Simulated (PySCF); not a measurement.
Gas-phase reaction: SnF4 = SnF2 + 2 F

Energies from PySCF, thermal terms from the rigid-rotor harmonic-oscillator model, ideal gas at 1 bar. † marks an energy on the PBE0/def2-TZVP geometry and frequencies; other levels use their own. MP2 freezes the core. Open shells (unrestricted): F (multiplicity 2); the rest are closed-shell singlets. Spin-orbit splitting is ignored; it lowers the true energy and changes the entropy of F. B3LYP is the form with VWN-RPA correlation. Sn: scalar-relativistic def2 core potential, no spin-orbit coupling. MP2 isn't extrapolated to the basis-set limit.

```
level               ΔH°(298 K), kJ
------------------  --------------
B3LYP/def2-TZVP†               656
BLYP/def2-TZVP†         (withheld)
MP2/def2-SVP†           (withheld)
PBE0/def2-SVP†                 642
PBE0/def2-TZVP                 674
r2SCAN/def2-TZVP†              701
ωB97M-V/def2-TZVP†      (withheld)
ωB97X-V/def2-TZVP†      (withheld)
```

What belongs in the gaps?


- BLYP/def2-TZVP†, ΔH°(298 K), kJ: 667
- MP2/def2-SVP†, ΔH°(298 K), kJ: 712
- ωB97M-V/def2-TZVP†, ΔH°(298 K), kJ: 694
- ωB97X-V/def2-TZVP†, ΔH°(298 K), kJ: 704
